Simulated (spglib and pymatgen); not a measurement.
Space group I4/mmm (No. 139); a = 3.8527 Å, b = 3.8527 Å, c = 10.2728 Å, α = 90.00°, β = 90.00°, γ = 90.00°

```
atom  site  symmetry       x       y       z
----  ----  --------  ------  ------  ------
Sm      2a     4/mmm  0.0000  0.0000  0.0000
B       4e       4mm  0.0000  0.0000  0.3542
Rh      4d      -4m2  0.0000  0.5000  0.2500
C       2b     4/mmm  0.0000  0.0000  0.5000
```

**Question.** List all atoms of the conventional cell.

**Answer.** 12 atoms, in fractional coordinates:

| atom | x | y | z |
|---|---|---|---|
| Sm | 0.0000 | 0.0000 | 0.0000 |
| Sm | 0.5000 | 0.5000 | 0.5000 |
| B | 0.0000 | 0.0000 | 0.3542 |
| B | 0.0000 | 0.0000 | 0.6458 |
| B | 0.5000 | 0.5000 | 0.1458 |
| B | 0.5000 | 0.5000 | 0.8542 |
| Rh | 0.0000 | 0.5000 | 0.2500 |
| Rh | 0.0000 | 0.5000 | 0.7500 |
| Rh | 0.5000 | 0.0000 | 0.2500 |
| Rh | 0.5000 | 0.0000 | 0.7500 |
| C | 0.0000 | 0.0000 | 0.5000 |
| C | 0.5000 | 0.5000 | 0.0000 |

Structure: Materials Project mp-567077, relaxed with DFT. Worked out with spglib and pymatgen to 0.01 Å.
